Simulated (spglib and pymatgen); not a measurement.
EuSn in Cmcm

```cif
data_Eu4Sn4
_chemical_formula_sum 'Eu4 Sn4'
_space_group_name_H-M_alt 'Cmcm'
_space_group_IT_number 63
_space_group_name_Hall '-C 2c 2'
_cell_length_a 4.93057
_cell_length_b 11.84203
_cell_length_c 4.45639
_cell_angle_alpha 90.000
_cell_angle_beta 90.000
_cell_angle_gamma 90.000
loop_
_atom_site_label
_atom_site_type_symbol
_atom_site_symmetry_multiplicity
_atom_site_Wyckoff_symbol
_atom_site_fract_x
_atom_site_fract_y
_atom_site_fract_z
_atom_site_occupancy
Eu1 Eu 4 c 0.00000 0.13523 0.75000 1
Sn1 Sn 4 c 0.00000 0.58094 0.25000 1
```

Do the factor-group analysis of the Γ-point phonons.

Point group mmm, 4 atoms in the primitive cell, 12 modes. Γ = 2Ag + 2B1g + 2B3g + 2B1u + 2B2u + 2B3u. Acoustic: B1u + B2u + B3u. IR active: B1u + B2u + B3u. Raman active: 2Ag + 2B1g + 2B3g. Silent: none. (Labels as in phonopy's character tables, standard setting.)

Coordinates from mp-567833 of the Materials Project (computed, not measured). Analysis: spglib and pymatgen, 0.01 Å.
